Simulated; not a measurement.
# Armchair graphene ribbons of the family N = 3p+2: predicting one gap

Set-up. Plane waves with PAW datasets, PBE, Fermi-Dirac smearing of 0.05 eV, hydrogen on the edges, atoms and period relaxed; N counts dimer lines, and the width that confines the π states goes about as N + 1. Gaps are in eV.

```
 N  1/(N+1)     gap
 5   0.1667  0.4088
11  0.08333  0.1816
14  0.06667  0.1403
```

One run is withheld: N = 8, with 1/(N+1) = 0.1111. Fit a straight line gap = a + b × 1/(N+1) to the 3 rows shown and predict it.

**Fit.** The means are 0.1056 for 1/(N+1) and 0.2436 for gap. The sum of products of deviations is 0.01549 and the sum of squares in 1/(N+1) is 0.005741, so b = 0.01549 / 0.005741 = 2.698 and a = 0.2436 − (2.698) × 0.1056 = −0.04121. The residuals' standard deviation, with 1 degree of freedom, is σ = 0.0026.

**Prediction.** gap = −0.04121 + (2.698) × 0.1111 = 0.2585. The run gave 0.2537, so the prediction less the run is +0.0049. The standard error of a prediction there, σ√(1 + 1/3 + (0.1111 − 0.1056)²/0.005741), is 0.003, and the miss is 1.6 times that, for a point between the fitted rows. With so few rows σ is itself uncertain.

**Limits.** Kohn-Sham gaps of free ribbons, without spin-orbit coupling. Runs on some systems are kept out of this data set, so the series may lack members.

Wall times in the study that this comes from, which may hold more runs than are used here (PBE, k-mesh 1×1×19, cutoff 420 eV), on shared hosts:

| run | formula | atoms | hardware | wall time |
| --- | --- | --- | --- | --- |
| cell relaxation | H2C5 | 14 | 8 threads of Intel Xeon at 2.10GHz (Emerald Rapids) | 24 s |
| SCF, transmission, bands and DOS | H2C5 | 14 | 8 threads of Intel Xeon at 2.10GHz (Emerald Rapids) | 3.5 min |
| cell relaxation | HC4 | 20 | 4 threads of Arm Neoverse V1 | 30 s |
| SCF, bands and DOS | HC4 | 20 | 4 threads of Arm Neoverse V1 | 33 s |
| cell relaxation | H2C11 | 26 | 4 threads of Intel Xeon Platinum 8259CL at 2.50GHz (Skylake/Cascade Lake) | 37 s |
| SCF, bands and DOS | H2C11 | 26 | 4 threads of Intel Xeon Platinum 8259CL at 2.50GHz (Skylake/Cascade Lake) | 45 s |
| cell relaxation | HC7 | 32 | 4 threads of Arm Neoverse V2 | 47 s |
| SCF, bands and DOS | HC7 | 32 | 4 threads of Arm Neoverse V2 | 72 s |

[Logs are printed without paths, hosts, clocks, repeated set-up lines and the standing remarks that a program may print on its own settings, such as how far it seeks lower states.]
